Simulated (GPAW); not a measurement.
# Collinear magnetic orders of 1 ML Cr on Nb(001), 3 substrate layers with GPAW

Wanted: the moments of 1 ML Cr on Nb(001), 3 substrate layers and the energy of each order that was tried.

Method: PBE; plane waves with GPAW's PAW setups, scalar-relativistic, in GPAW 26.7.0.

Most raw output is cut from this account.

## 1. The starting structure

The cell holds 4 atoms: 3 Nb and 1 Cr. Cell: a = 3.328 Å, b = 3.328 Å, c = 18.694 Å, α = 90.0°, β = 90.0°, γ = 90.0°. pseudomorphic film on the substrate's lattice, hard-sphere layer spacings, unrelaxed, 14 A of vacuum. Vacuum lies along c.

## 2. Order 1, typed as ferro +

The parallel start comes first: it fits the smallest cell, keeps the most symmetry and shows whether parallel moments form.

order1.py reads:

```python
import json
import numpy as np
from ase import Atoms
from ase.parallel import paropen, parprint
from gpaw import GPAW

atoms = Atoms(['Nb', 'Nb', 'Nb', 'Cr'],
    cell=[[3.3279, 0.0, 0.0],
         [0.0, 3.3279, 0.0],
         [0.0, 0.0, 18.694102]],
    scaled_positions=[[0.0, 0.0, 0.37445],
         [0.5, 0.5, 0.463459],
         [0.0, 0.0, 0.552468],
         [0.5, 0.5, 0.62555]],
    pbc=True,
    magmoms=[0.0, 0.0, 0.0, 2.5])
atoms.calc = GPAW(mode={'name': 'pw', 'ecut': 500},
    xc='PBE',
    kpts={'size': (10, 10, 1), 'gamma': True},
    occupations={'name': 'fermi-dirac', 'width': 0.05},
    convergence={'density': 1e-05, 'energy': 1e-05},
    maxiter=250,
    symmetry={'tolerance': 1e-4},
    txt='order1.txt')
e = atoms.get_potential_energy(force_consistent=True)
res = {'free_energy': e, 'energy_sigma0': atoms.get_potential_energy(), 'fermi_energy': atoms.calc.get_fermi_level()}
res['moments'] = atoms.get_magnetic_moments().tolist()
res['total'] = atoms.get_magnetic_moment()
parprint('site moments (muB):', np.round(res['moments'], 3))
parprint(f"total moment: {res['total']:.3f} muB")
parprint(f'free energy: {e:.6f} eV')
atoms.calc.write('order1.gpw')
with paropen('results.json', 'w') as f:
    json.dump(res, f)
```

On the command line:

```sh
> OMP_NUM_THREADS=1 mpirun -n 4 gpaw python order1.py > order1.log
```

It took 98 s on 4 MPI ranks of Arm Neoverse V1, shared host; peak memory 1.1 GiB.

Spin moment in the augmentation sphere by atom:

| atom | spin moment in the augmentation sphere (μB) |
| --- | --- |
| Nb1 | 0.34 |
| Nb2 | 0.03 |
| Nb3 | -0.45 |
| Cr4 | 2.81 |

This step gave:

- magnetization: 3.274 μB
- final state: ferromagnetic

After 28 cycles the largest moment stands at 2.81 μB.

## 3. Run 2 (antiferro q=(0,1/2,0) +-)

Reversing part of the moments tests the sign of the couplings between them.

This order needs a doubled cell of 8 atoms. Its mesh is chosen so that both cells sample the same points.

order2.py reads:

```python
import json
import numpy as np
from ase import Atoms
from ase.parallel import paropen, parprint
from gpaw import GPAW

atoms = Atoms(['Nb', 'Nb', 'Nb', 'Nb', 'Nb', 'Nb', 'Cr', 'Cr'],
    cell=[[3.3279, 0.0, 0.0],
         [0.0, 6.6558, 0.0],
         [0.0, 0.0, 18.694102]],
    scaled_positions=[[0.0, 0.0, 0.37445],
         [0.0, 0.5, 0.37445],
         [0.5, 0.25, 0.463459],
         [0.5, 0.75, 0.463459],
         [0.0, 0.0, 0.552468],
         [0.0, 0.5, 0.552468],
         [0.5, 0.25, 0.62555],
         [0.5, 0.75, 0.62555]],
    pbc=True,
    magmoms=[0.0, 0.0, 0.0, 0.0, 0.0, 0.0, 2.5, -2.5])
atoms.calc = GPAW(mode={'name': 'pw', 'ecut': 500},
    xc='PBE',
    kpts={'size': (10, 5, 1), 'gamma': True},
    occupations={'name': 'fermi-dirac', 'width': 0.05},
    convergence={'density': 1e-05, 'energy': 1e-05},
    maxiter=250,
    symmetry={'tolerance': 1e-4},
    txt='order2.txt')
e = atoms.get_potential_energy(force_consistent=True)
res = {'free_energy': e, 'energy_sigma0': atoms.get_potential_energy(), 'fermi_energy': atoms.calc.get_fermi_level()}
res['moments'] = atoms.get_magnetic_moments().tolist()
res['total'] = atoms.get_magnetic_moment()
parprint('site moments (muB):', np.round(res['moments'], 3))
parprint(f"total moment: {res['total']:.3f} muB")
parprint(f'free energy: {e:.6f} eV')
atoms.calc.write('order2.gpw')
with paropen('results.json', 'w') as f:
    json.dump(res, f)
```

On the command line:

```sh
> OMP_NUM_THREADS=1 mpirun -n 4 gpaw python order2.py > order2.log
```

The job ended after 5.7 min (4 MPI ranks; peak memory 1.8 GiB; 23 min of CPU time).

Spin moment in the augmentation sphere by atom:

| atom | spin moment in the augmentation sphere (μB) |
| --- | --- |
| Nb1 | 0.00 |
| Nb2 | 0.00 |
| Nb3 | -0.05 |
| Nb4 | 0.05 |
| Nb5 | 0.00 |
| Nb6 | 0.00 |
| Cr7 | 2.89 |
| Cr8 | -2.89 |

Numbers from this step:

```
magnetization : 0 μB
final state   : antiferromagnetic
```

It lies 55.3 meV a seeded atom over the first start, and its largest moment is 2.89 μB against 2.81 μB.

## 4. Start 3: antiferro q=(1/2,1/2,0) +-

Another pattern of signs weighs the neighbour shells otherwise.

This order needs a doubled cell of 8 atoms. Its mesh is chosen so that both cells sample the same points.

order3.py reads:

```python
import json
import numpy as np
from ase import Atoms
from ase.parallel import paropen, parprint
from gpaw import GPAW

atoms = Atoms(['Nb', 'Nb', 'Nb', 'Nb', 'Nb', 'Nb', 'Cr', 'Cr'],
    cell=[[6.6558, 0.0, 0.0],
         [3.3279, 3.3279, 0.0],
         [0.0, 0.0, 18.694102]],
    scaled_positions=[[0.0, 0.0, 0.37445],
         [0.5, 0.0, 0.37445],
         [0.0, 0.5, 0.463459],
         [0.5, 0.5, 0.463459],
         [0.0, 0.0, 0.552468],
         [0.5, 0.0, 0.552468],
         [0.0, 0.5, 0.62555],
         [0.5, 0.5, 0.62555]],
    pbc=True,
    magmoms=[0.0, 0.0, 0.0, 0.0, 0.0, 0.0, 2.5, -2.5])
atoms.calc = GPAW(mode={'name': 'pw', 'ecut': 500},
    xc='PBE',
    kpts={'size': (5, 10, 1), 'gamma': True},
    occupations={'name': 'fermi-dirac', 'width': 0.05},
    convergence={'density': 1e-05, 'energy': 1e-05},
    maxiter=250,
    symmetry={'tolerance': 1e-4},
    txt='order3.txt')
e = atoms.get_potential_energy(force_consistent=True)
res = {'free_energy': e, 'energy_sigma0': atoms.get_potential_energy(), 'fermi_energy': atoms.calc.get_fermi_level()}
res['moments'] = atoms.get_magnetic_moments().tolist()
res['total'] = atoms.get_magnetic_moment()
parprint('site moments (muB):', np.round(res['moments'], 3))
parprint(f"total moment: {res['total']:.3f} muB")
parprint(f'free energy: {e:.6f} eV')
atoms.calc.write('order3.gpw')
with paropen('results.json', 'w') as f:
    json.dump(res, f)
```

On the command line:

```sh
> OMP_NUM_THREADS=1 mpirun -n 4 gpaw python order3.py > order3.log
```

Wall time 11 min (4 MPI ranks); peak memory 2.2 GiB.

Spin moment in the augmentation sphere by atom:

| atom | spin moment in the augmentation sphere (μB) |
| --- | --- |
| Nb1 | 0.00 |
| Nb2 | 0.00 |
| Nb3 | -0.01 |
| Nb4 | 0.01 |
| Nb5 | 0.00 |
| Nb6 | 0.00 |
| Cr7 | 2.91 |
| Cr8 | -2.91 |

Numbers from this step:

| Property | Result |
| --- | --- |
| magnetization | 0 μB |
| final state | antiferromagnetic |

It lies 88.4 meV a seeded atom over the first start, and its largest moment is 2.91 μB against 2.81 μB.

## 5. Start 4: no spin polarisation

This run holds no moments, which gives a state to set the others against.

nospin.py reads:

```python
import json
import numpy as np
from ase import Atoms
from ase.parallel import paropen, parprint
from gpaw import GPAW

atoms = Atoms(['Nb', 'Nb', 'Nb', 'Cr'],
    cell=[[3.3279, 0.0, 0.0],
         [0.0, 3.3279, 0.0],
         [0.0, 0.0, 18.694102]],
    scaled_positions=[[0.0, 0.0, 0.37445],
         [0.5, 0.5, 0.463459],
         [0.0, 0.0, 0.552468],
         [0.5, 0.5, 0.62555]],
    pbc=True)
atoms.calc = GPAW(mode={'name': 'pw', 'ecut': 500},
    xc='PBE',
    kpts={'size': (10, 10, 1), 'gamma': True},
    occupations={'name': 'fermi-dirac', 'width': 0.05},
    convergence={'density': 1e-05, 'energy': 1e-05},
    maxiter=250,
    symmetry={'tolerance': 1e-4},
    txt='nospin.txt')
e = atoms.get_potential_energy(force_consistent=True)
res = {'free_energy': e, 'energy_sigma0': atoms.get_potential_energy(), 'fermi_energy': atoms.calc.get_fermi_level()}
parprint(f'free energy: {e:.6f} eV')
atoms.calc.write('nospin.gpw')
with paropen('results.json', 'w') as f:
    json.dump(res, f)
```

On the command line:

```sh
> OMP_NUM_THREADS=1 mpirun -n 4 gpaw python nospin.py > nospin.log
```

The job ended after 42 s (4 MPI ranks; peak memory 0.9 GiB).

Numbers from this step:

```yaml
final_state: non-magnetic (no spin polarisation)
```

It lies 687 meV a seeded atom over the first start.

## 6. The states side by side

These are free energies at a smearing of 0.05 eV, so its entropy term is in the differences. They are divided by the number of seeded atoms, so that cells of unlike size compare. Wavevectors q in the names are fractions of the reciprocal vectors of the first run's cell.

Orders:

| start | final state | typed order kept | energy over the lowest (meV a seeded atom) | largest site moment (μB) | net moment (μB a primitive cell) | mesh matched | CPU time (s) |
| --- | --- | --- | --- | --- | --- | --- | --- |
| ferro + | ferromagnetic | yes | 0 | 2.815 | 3.274 | yes | 390.9 |
| antiferro q=(0,1/2,0) +- | antiferromagnetic | yes | 55.35 | 2.888 | 0 | yes | 1377 |
| antiferro q=(1/2,1/2,0) +- | antiferromagnetic | yes | 88.43 | 2.915 | 6.10e-4 | yes | 2592 |
| no spin polarisation | non-magnetic | - | 687.4 | 0 | 0 | yes | 167 |

## 7. Summary of results

- lowest state found: ferromagnetic (typed ferro +)
- largest site moment: 2.81 μB
- next state: antiferromagnetic, 55.3 meV a seeded atom higher
- energy gained by spin polarisation: 687 meV a seeded atom

The lowest state found is ferromagnetic, reached from the start ferro +, with moments up to 2.81 μB. The next state costs 55 meV a seeded atom. Only 4 starts are shown; other collinear patterns, canted and longer-period orders are not.

[Logs and program files are shortened in this print: banners, set-up blocks, solver, clock and traceback lines can be left out without a mark of their own.]

[Logs are printed without paths, hosts, clocks, repeated set-up lines and the standing remarks that a program may print on its own settings, such as how far it seeks lower states.]

[Hosts, paths, dates, database ids (printed as entryN), source tags and the programs' standing remarks are cut or masked in the printed files.]

[Where a cell is said to come from a database of computed structures, the database is the Materials Project.]
